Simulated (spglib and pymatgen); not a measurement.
```yaml
crystal:
  lattice:
    - [4.94832, 0.00000, 0.00000]
    - [0.00000, 4.94832, 0.00000]
    - [0.00000, 0.00000, 4.94832]
  atoms:
    - { symbol: La, position: [0.00000, 0.00000, 0.00000] }
    - { symbol: Pb, position: [0.00000, 0.50000, 0.50000] }
    - { symbol: Pb, position: [0.50000, 0.00000, 0.50000] }
    - { symbol: Pb, position: [0.50000, 0.50000, 0.00000] }
```

Problem. Give the reciprocal lattice vectors (with 2π) and the volume of the Brillouin zone.

Solution. rows in 1/Å:
```
1.2698  0.0000  0.0000
0.0000  1.2698  0.0000
0.0000  0.0000  1.2698
```

Zone volume 2.047 Å⁻³.

Problem. How many irreducible k-points remain of a Γ-centred 6×6×6 mesh, with time reversal?

Solution. 20 of 216.

Structure: Materials Project mp-21432, relaxed with DFT. Worked out with spglib and pymatgen to 0.01 Å.
